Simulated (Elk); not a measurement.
Worked example: self-consistent single point of AlAu2 (P1, 3 atoms in the cell) in Elk

Level of theory: LDA (PW92), all-electron FP-LAPW, Elk's shipped species files, LAPW+lo basis in Elk.

Input:

```
tasks
  0

xctype
  3

rgkmax
  7.5

gmaxvr
  16.0

nxoapwlo
  1

rmtscf
  0.87

stype
  0

swidth
  0.00367493

scale
  1.889726125

avec
   -1.6715150000    1.6715150000    4.3990750000
    1.6715150000   -1.6715150000    4.3990750000
    1.6715150000    1.6715150000   -4.3990750000

atoms
  2   : nspecies
  'Al.in'   : spfname
  1   : natoms; atposl, bfcmt below
  0.0133090000  0.0068150000  0.0148230000    0.0 0.0 0.0
  'Au.in'   : spfname
  2   : natoms; atposl, bfcmt below
  0.6612340000  0.6753920000  0.0252340000    0.0 0.0 0.0
  0.3254560000  0.3177930000  -0.0400580000    0.0 0.0 0.0

ngridk
  6 6 8
```

Output, abridged:

```
│ Elk code version 10.2.4 │

All units are atomic (Hartree, Bohr, etc.)

│ Ground-state run starting from atomic densities │

Lattice vectors :
  -3.158705564       3.158705564       8.313046953
   3.158705564      -3.158705564       8.313046953
   3.158705564       3.158705564      -8.313046953

Unit cell volume      :    331.7710716
Brillouin zone volume :   0.7476547374

Muffin-tin inner radius fraction :   0.1000000000E-01

Nuclei treated as point charges

Species :    1 (Al)
 parameters loaded from : Al.in
 name : aluminium
 nuclear charge    :   -13.00000000
 electronic charge :    13.00000000
 atomic mass :    49184.33492
 muffin-tin radius :    1.914000000
 number of radial points in muffin-tin :    397
 atomic positions (lattice), magnetic fields (Cartesian) :
   1 :   0.00000000  0.00000000  0.00000000    0.00000000  0.00000000  0.00000000

Species :    2 (Au)
 parameters loaded from : Au.in
 name : gold
 nuclear charge    :   -79.00000000
 electronic charge :    79.00000000
 atomic mass :    359048.0559
 muffin-tin radius :    2.436000000
 number of radial points in muffin-tin :    697
 atomic positions (lattice), magnetic fields (Cartesian) :
   1 :   0.64792500  0.66857700  0.01041100    0.00000000  0.00000000  0.00000000
   2 :   0.31214700  0.31097800  0.94511900    0.00000000  0.00000000  0.00000000

Total number of atoms per unit cell :    3

Spin treatment :
 spin-unpolarised

Number of Bravais lattice symmetries :   16
Number of crystal symmetries         :    1
Crystal has no inversion symmetry
Complex Hermitian eigensolver will be used

k-point grid :      6     6     8
k-point offset :    0.000000000       0.000000000       0.000000000
k-point set is reduced with full crystal symmetry group
Total number of k-points :      288

Muffin-tin radius times maximum |G+k| :    7.500000000
 using average radius
Maximum |G+k| for APW functions       :    3.315649867
Maximum (1/2)|G+k|²                   :    5.496767022
Maximum |G| for potential and density :    16.00000000
 potential will be trimmed for |G| > 2 gkmax
Constant for pseudocharge density :   10
Radial integration step length :    4

G-vector grid sizes :     49    49    49
Number of G-vectors :    22911

Maximum angular momentum used for
 APW functions                      :    8
 outer part of muffin-tin           :    6
 inner part of muffin-tin           :    1

Total nuclear charge    :   -171.0000000
Total core charge       :    100.0000000
Total valence charge    :    71.00000000
Total excess charge     :    0.000000000
Total electronic charge :    171.0000000

Effective Wigner radius, rₛ :   0.7737213816

Number of empty states         :   12
Total number of valence states :   48
Total number of core states    :  100

Total number of local-orbitals :   69

Exchange-correlation functional :      3     0     0
 Perdew-Wang/Ceperley-Alder, Phys. Rev. B 45, 13244 (1992)
 gradient requirement :    0
 local density approximation (LDA)

Smearing type :    0
 Gaussian
Smearing width :   0.3674930000E-02
Effective electronic temperature (K) :    1160.451112

Mixing type :    3
 Broyden mixing, J. Phys. A: Math. Gen. 17, L317 (1984)

Kohn-Sham potential initialised from atomic data

│ Self-consistent loop started │
│ Loop number : 1 │
 total energy                :     -38285.8582566
│ Loop number : 2 │
 total energy                :     -38287.4171142
RMS change in Kohn-Sham potential (target) :   0.2410481574     (  0.1000000000E-05)
Absolute change in total energy (target)   :    1.558857540     (  0.1000000000E-03)
│ Loop number : 3 │
 total energy                :     -38299.7830942
RMS change in Kohn-Sham potential (target) :   0.1614889398     (  0.1000000000E-05)
Absolute change in total energy (target)   :    12.75569437     (  0.1000000000E-03)
│ Loop number : 4 │
 total energy                :     -38305.1220257
RMS change in Kohn-Sham potential (target) :   0.1213512634     (  0.1000000000E-05)
Absolute change in total energy (target)   :    8.527855108     (  0.1000000000E-03)
│ Loop number : 5 │
 total energy                :     -38309.9034213
RMS change in Kohn-Sham potential (target) :   0.7446489957E-01 (  0.1000000000E-05)
Absolute change in total energy (target)   :    6.913359447     (  0.1000000000E-03)
│ Loop number : 6 │
 total energy                :     -38314.3225569
RMS change in Kohn-Sham potential (target) :   0.2460957892E-01 (  0.1000000000E-05)
Absolute change in total energy (target)   :    6.147475367     (  0.1000000000E-03)
│ Loop number : 7 │
 total energy                :     -38316.6919895
RMS change in Kohn-Sham potential (target) :   0.8175691504E-03 (  0.1000000000E-05)
Absolute change in total energy (target)   :    3.906301453     (  0.1000000000E-03)
│ Loop number : 8 │
 total energy                :     -38316.7000267
RMS change in Kohn-Sham potential (target) :   0.3611494167E-03 (  0.1000000000E-05)
Absolute change in total energy (target)   :   0.9846125790     (  0.1000000000E-03)
│ Loop number : 9 │
 total energy                :     -38316.7152312
RMS change in Kohn-Sham potential (target) :   0.7352373706E-04 (  0.1000000000E-05)
Absolute change in total energy (target)   :   0.2613577058     (  0.1000000000E-03)
│ Loop number : 10 │
 total energy                :     -38316.7222153
RMS change in Kohn-Sham potential (target) :   0.4275738533E-04 (  0.1000000000E-05)
Absolute change in total energy (target)   :   0.7232346411E-01 (  0.1000000000E-03)
│ Loop number : 11 │
 total energy                :     -38316.7315073
RMS change in Kohn-Sham potential (target) :   0.3847508056E-04 (  0.1000000000E-05)
Absolute change in total energy (target)   :   0.2737287227E-01 (  0.1000000000E-03)
│ Loop number : 12 │
 total energy                :     -38316.7310943
RMS change in Kohn-Sham potential (target) :   0.3201478233E-04 (  0.1000000000E-05)
Absolute change in total energy (target)   :   0.6430195412E-02 (  0.1000000000E-03)
│ Loop number : 13 │
 total energy                :     -38316.7280395
RMS change in Kohn-Sham potential (target) :   0.8597338345E-05 (  0.1000000000E-05)
Absolute change in total energy (target)   :   0.1447203977E-02 (  0.1000000000E-03)
│ Loop number : 14 │
 total energy                :     -38316.7271411
RMS change in Kohn-Sham potential (target) :   0.1244950314E-05 (  0.1000000000E-05)
Absolute change in total energy (target)   :   0.1260182333E-02 (  0.1000000000E-03)
│ Loop number : 15 │
 total energy                :     -38316.7270654
RMS change in Kohn-Sham potential (target) :   0.4601381160E-06 (  0.1000000000E-05)
Absolute change in total energy (target)   :   0.3908221770E-03 (  0.1000000000E-03)
│ Loop number : 16 │
 total energy                :     -38316.7269991
RMS change in Kohn-Sham potential (target) :   0.4202966916E-07 (  0.1000000000E-05)
Absolute change in total energy (target)   :   0.1639260736E-03 (  0.1000000000E-03)
│ Loop number : 17 │
 total energy                :     -38316.7269989
RMS change in Kohn-Sham potential (target) :   0.2179750797E-07 (  0.1000000000E-05)
Absolute change in total energy (target)   :   0.4118765355E-04 (  0.1000000000E-03)
Convergence targets achieved

│ Loop number : 18 │

Energies :
 Fermi                       :     0.379575386582
 sum of eigenvalues          :     -23540.6200688
 electron kinetic            :      43980.2177658
 core electron kinetic       :      42148.1843718
 Coulomb                     :     -81569.4301839
 Coulomb potential           :     -66555.1151319
 nuclear-nuclear             :     -2818.00090645
 electron-nuclear            :     -90947.7434230
 Hartree                     :      12196.3141456
 Madelung                    :     -48291.8726179
 xc potential                :     -965.722702783
 exchange                    :     -709.962510929
 correlation                 :     -17.5520730612
 total energy                :     -38316.7270020

Density of states at Fermi energy :    7.201380802
 (states/Hartree/unit cell)

Estimated indirect band gap :   0.1140042014E-02
 from k-point    152 to k-point    270
Estimated direct band gap   :   0.3218023188E-01
 at k-point    152

Charges :
 core                        :    100.0000000
 valence                     :    71.00000000
 interstitial                :    5.712001838
 muffin-tins (core leakage)
  species :    1 (Al)
   atom    1                 :    10.68799671     (  0.2165202971E-02)
  species :    2 (Au)
   atom    1                 :    77.30476596     (  0.6927176746E-03)
   atom    2                 :    77.29523549     (  0.6923661973E-03)
 total in muffin-tins        :    165.2879982
 total calculated charge     :    170.9844531
 total charge                :    171.0000000
 error                       :   0.1554693091E-01

│ Self-consistent loop stopped │
```

The run converged in 18 iterations. The count includes the last loop, which Elk runs after its targets are met.

The starting cell comes from a database of computed structures (which also holds hypothetical and non-ambient phases and stackings), without a prior relaxation at this level. Its atoms were displaced at random from the sites of space group no. 139. Spin-orbit coupling is off. Values depend on the basis (sphere radii, cutoffs, local orbitals), which need not be converged. The log's line on a gap gives a spacing of levels on this mesh, which the program prints for metals too.

Cost on one core of a shared machine: roughly 10 min.
